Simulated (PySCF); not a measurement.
Gas-phase reaction: 5 CH3CF3 = 2 C2F6 + 2 C3H6 (propylene) + 3 HF

Energies from PySCF (xtb for GFN2), thermal terms from the rigid-rotor harmonic-oscillator model, ideal gas at 1 bar. † marks an energy on the PBE0/def2-TZVP geometry and frequencies; other levels use their own. MP2 freezes the core. 6-31G* has spherical d functions here. All species are closed-shell singlets. MP2 isn't extrapolated to the basis-set limit.

```csv
level,"ΔH°(298 K), kJ"
GFN2-xTB,(withheld)
HF/6-31G*,(withheld)
M06-2X/def2-TZVP†,350
MP2/def2-TZVPP†,(withheld)
PBE/def2-TZVP†,341
PBE0/def2-QZVP†,339
PBE0/def2-SVP†,436
PBE0/def2-TZVP,360
LDA/def2-TZVP†,(withheld)
ωB97M-V/def2-TZVP†,353
```

Question: Complete the blanks.

Answer: 
- GFN2-xTB, ΔH°(298 K), kJ: 593
- HF/6-31G*, ΔH°(298 K), kJ: 454
- MP2/def2-TZVPP†, ΔH°(298 K), kJ: 300
- LDA/def2-TZVP†, ΔH°(298 K), kJ: 419
